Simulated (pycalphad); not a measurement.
All values are pycalphad results on the COST 507 light-alloy database (1999) (1 atm), not direct measurements. The database dates from 1999; later assessments differ in places, in temperatures and in the compounds included. Not assessed as a whole: an extrapolation from subsystems, which can miss ternary compounds. Amounts are mole fractions of atoms.

Problem. Give the equilibrium state of Al-0.31Cu-10.33Cr-1.48Mg (at.%) at 1000 K.

Solution. AL11CR2, fraction 0.663, with no Cu, 15.4 Cr, no Mg at.%; liquid, fraction 0.335, with 0.93 Cu, 0.29 Cr, 4.4 Mg at.%; AL13CR2, fraction 0.002, with no Cu, 13.3 Cr, no Mg at.%.

Problem. Give the equilibrium state of Al-0.31Cu-10.33Cr-1.48Mg (at.%) at 1250 K.

Solution. liquid, fraction 0.825, with 0.38 Cu, 8.3 Cr, 1.8 Mg at.%; AL4CR, fraction 0.175, with no Cu, 20.0 Cr, no Mg at.%.

Database names, with the compositions (at.%) that they take in these runs: AL4CR: Al 80 Cr 20; AL11CR2: Al 85 Cr 15; AL13CR2: Al 87 Cr 13. An entry "none" or "no" means that the model of the phase leaves that element out.
